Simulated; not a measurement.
# Si (diamond structure), cut as (111) film, 18 layers, monochloride, Cl-ended, Si18Cl2: gap against strain

Computed with PBE (plane waves to 420 eV, PAW).

Model cells with vacuum, atoms relaxed in the symmetry of the start, in-plane lattice strained and held; no spin polarisation, no spin-orbit coupling. All 7 runs at hand. Cells whose bonds changed on relaxing and cells without a resolved gap are not counted.

```
strain ε (%)  Kohn-Sham gap (eV)    fit  residual
------------  ------------------  -----  --------
-4.0                       0.297  0.299    -0.002
-2.0                       0.582  0.576     0.006
-1.0                       0.669  0.668     0.001
0.0                        0.727  0.731    -0.004
1.0                        0.758  0.763    -0.005
2.0                        0.769  0.765     0.004
```

Least squares on these 6 rows with a + b·ε + c·ε² gives a = 0.7308, b = 0.04725, c = -0.01515; the standard error (residuals over rows less coefficients) is 0.0059 eV. It is the least of the forms tried; the others: a + b·ε, 0.0696 eV.

Problem. One run of the series is withheld: strain ε (%) 4.0. What does the fit predict for it, and what does the run give?

Solution. The fit gives 0.677 eV; the run gives 0.725 eV. The fit is low by 0.048 eV, about 8 times its standard error. The row lies beyond the fitted range.
